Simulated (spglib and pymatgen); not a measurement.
# NdTe₂Se in Cmcm

Space group Cmcm (No. 63); a = 4.3048 Å, b = 25.9296 Å, c = 4.3004 Å, α = β = γ = 90.00°

| atom | site | symmetry | x | y | z |
|---|---|---|---|---|---|
| Nd | 4c | m2m | 0.0000 | 0.6789 | 0.2500 |
| Te | 4c | m2m | 0.0000 | 0.0767 | 0.2500 |
| Te | 4c | m2m | 0.0000 | 0.4235 | 0.2500 |
| Se | 4c | m2m | 0.0000 | 0.2057 | 0.7500 |

All Se atoms are moved by 0.15 Å along [110], the rest is kept.

Q: Which space group has the crystal after this change?

A: Monoclinic, point group m (order 2, from 8), Pearson symbol mP8. (No energy is implied.) Sites in one of the equivalent settings:

Space group Pm (No. 6); a = 4.305 Å, b = 4.300 Å, c = 13.142 Å, α = γ = 90.00°, β = 99.43°

```
atom  site  symmetry       x       y       z
----  ----  --------  ------  ------  ------
Nd      1b         m  0.3211  0.5000  0.6422
Nd      1a         m  0.6789  0.0000  0.3578
Te      1a         m  0.0767  0.0000  0.1533
Te      1b         m  0.9233  0.5000  0.8467
Te      1b         m  0.5765  0.5000  0.1529
Te      1a         m  0.4235  0.0000  0.8471
Se      1b         m  0.2057  0.5000  0.4228
Se      1a         m  0.7943  0.0000  0.6000
```

Coordinates from mp-4437 of the Materials Project (computed, not measured). Worked out with spglib and pymatgen to 0.01 Å.
